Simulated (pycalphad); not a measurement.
## Freezing of Al-Sn-Zn alloys with rising Zn

All values are pycalphad results on the COST 507 light-alloy database (1999) (1 atm), not direct measurements. These are 1990s assessments: newer ones move some temperatures and phases. Amounts are mole fractions of atoms.

Scheil-Gulliver runs (no diffusion in the solid, steps of 2 K) beside full equilibrium.

| alloy | liquidus (K) | Scheil, half solid (K) | Scheil, 80 % solid (K) | Scheil, invariant end (K) | liquid left at that end | equilibrium solidus (K) |
|---|---|---|---|---|---|---|
| Al-14.67Sn-0.86Zn (at.%) | 875 | 859 | 761 | 471 | 0.04 | 495 |
| Al-14.67Sn-1.73Zn (at.%) | 873 | 854 | 744 | 471 | 0.08 | 489 |
| Al-14.67Sn-2.6Zn (at.%) | 870 | 850 | 725 | 471 | 0.12 | 483 |
| Al-14.67Sn-5.19Zn (at.%) | 863 | 837 | 652 | 471 | 0.17 | 471 |
| Al-14.67Sn-6.92Zn (at.%) | 858 | 828 | 560 | 471 | 0.17 | 471 |
